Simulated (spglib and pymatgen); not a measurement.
Input:

```xyz
24
Lattice="4.3305 -5.3135 0.0000 4.3305 5.3135 0.0000 -2.9791 0.0000 8.1310" Properties=species:S:1:pos:R:3 pbc="T T T"
Ba    -0.9292    -0.4241     7.9082
Ba     6.6112     0.4241     0.2228
Ba     5.1217    -0.4241     4.2883
Ba     0.5603     0.4241     3.8427
Si     4.8854    -2.4206     1.1400
Si     0.7966     2.4206     6.9909
Si     2.2861    -2.4206     2.9254
Si     3.3959     2.4206     5.2055
Cu     3.5858     2.5170     2.0327
Cu     2.0962    -2.5170     6.0982
O     -0.5124     1.7974     6.2179
O      6.1944    -1.7974     1.9131
O      4.7048     1.7974     5.9785
O      0.9772    -1.7974     2.1524
O      3.3311     4.0370     5.1780
O      2.3509    -4.0370     2.9530
O      0.8613     4.0370     7.0185
O      4.8207    -4.0370     1.1125
O      3.5858    -1.8006     2.0327
O      2.0962     1.8006     6.0982
O      3.2209     1.6780     3.7479
O      2.4611    -1.6780     4.3831
O      3.9506     1.6780     0.3176
O      1.7314    -1.6780     7.8134
```

Determine the space group and list the independent atoms.

Monoclinic, point group 2/m, Pearson symbol mS48; the primitive cell holds 24 atoms. Sites, in one of the equivalent choices of origin:

Space group C2/c (No. 15); a = 8.661 Å, b = 10.627 Å, c = 8.660 Å, α = γ = 90.00°, β = 110.12°

```tsv
atom	site	symmetry	x	y	z
Ba	8f	1	0.2272	0.0399	0.4726
Si	8f	1	0.1123	0.2722	0.1402
Cu	4e	2	0.0000	0.7369	0.2500
O	8f	1	0.2961	0.3309	0.2353
O	8f	1	0.1036	0.1201	0.1368
O	4e	2	0.0000	0.3306	0.2500
O	8f	1	0.4696	0.1579	0.0391
```

Structure: Materials Project mp-560805, relaxed with DFT. (spglib and pymatgen; tolerance 0.01 Å.)
